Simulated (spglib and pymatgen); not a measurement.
```cif
data_Be4F16K8
_chemical_formula_sum 'K8 Be4 F16'
_space_group_name_H-M_alt 'Pna21'
_space_group_IT_number 33
_space_group_name_Hall 'P 2c -2n'
_cell_length_a 7.40096
_cell_length_b 10.05306
_cell_length_c 5.78199
_cell_angle_alpha 90.000
_cell_angle_beta 90.000
_cell_angle_gamma 90.000
loop_
_space_group_symop_operation_xyz
  'x, y, z'
  '-x, -y, z+1/2'
  '-x+1/2, y+1/2, z+1/2'
  'x+1/2, -y+1/2, z'
loop_
_atom_site_label
_atom_site_type_symbol
_atom_site_symmetry_multiplicity
_atom_site_Wyckoff_symbol
_atom_site_fract_x
_atom_site_fract_y
_atom_site_fract_z
_atom_site_occupancy
K1 K 4 a 0.16003 0.08708 0.24864 1
K2 K 4 a 0.00327 0.30518 0.76014 1
Be1 Be 4 a 0.22878 0.41684 0.25042 1
F1 F 4 a 0.30839 0.34143 0.03619 1
F2 F 4 a 0.29039 0.34513 0.47853 1
F3 F 4 a 0.02059 0.41998 0.22965 1
F4 F 4 a 0.18598 0.06116 0.75243 1
```

Question: Treat the ions as point charges K +1, Be +2, F -1: what are the Madelung potentials and the lattice sum per formula unit?

Answer: Ewald energy -59.65 eV per K2BeF4 (-5755 kJ/mol). Potentials: K (4a at 0.160, 0.087, 0.249) -8.66 V, K (4a at 0.003, 0.305, 0.760) -9.73 V, Be (4a) -25.57 V, F (4a at 0.308, 0.341, 0.036) 12.43 V, F (4a at 0.290, 0.345, 0.479) 12.38 V, F (4a at 0.021, 0.420, 0.230) 12.52 V, F (4a at 0.186, 0.061, 0.752) 12.44 V (zero of potential: the cell average). This is the point-charge term alone, without repulsion, polarisation or covalency.

The structure is the DFT-relaxed one (GGA, GGA+U or r2SCAN) of Materials Project entry mp-1192639. Worked out with spglib and pymatgen to 0.01 Å.
